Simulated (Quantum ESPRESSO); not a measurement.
**A short convergence ladder for BaTe (Fm-3m, 2 atoms in the cell)**

```
BaTe
1.0
    0.00000     3.48250     3.48250
    3.48250     0.00000     3.48250
    3.48250     3.48250     0.00000
Ba Te
1 1
Direct
  0.00000   0.00000   0.00000
  0.50000   0.50000   0.50000
```

Base method: PBE, SSSP 1.1.2 efficiency (PBE) pseudopotentials (plane waves; Quantum ESPRESSO).

Base settings: ecutwfc = 45 Ry; ecutrho = 360 Ry; occupations = smearing; smearing = fermi-dirac; degauss = 0.0036749 Ry; potentials = {Ba: Ba.pbe-spn-kjpaw_psl.1.0.0.UPF, Te: Te_pbe_v1.uspp.F.UPF}; K_POINTS = automatic 3 3 3 0 0 0; conv_thr = 1e-10 Ry.

**The width of Fermi-Dirac smearing**

The mesh stays at the base's, so the ladder's end is converged at best in this setting alone.

```csv
degauss,free energy less the last step's (meV/atom),pressure (GPa)
0.073499 Ry,-606.42,2.72
0.036749 Ry,-66.27,1.58
0.0147 Ry,-1.12,1.75
0.0073499 Ry,-0.01,1.77
0.00147 Ry,0.00,1.77
```

Widest degauss that holds the pressure within 0.05 GPa of the last step, with all finer ones: 0.0147 Ry; the step before is off by 0.18 GPa.

Widest degauss that holds the free energy within 0.5 meV/atom of the last step, with all finer ones: 0.0073499 Ry; the step before is off by 1.1 meV/atom.

On the base run: the starting cell has typed, rounded lattice constants, without a prior relaxation at this level. Its lattice was rescaled by up to half a per cent.
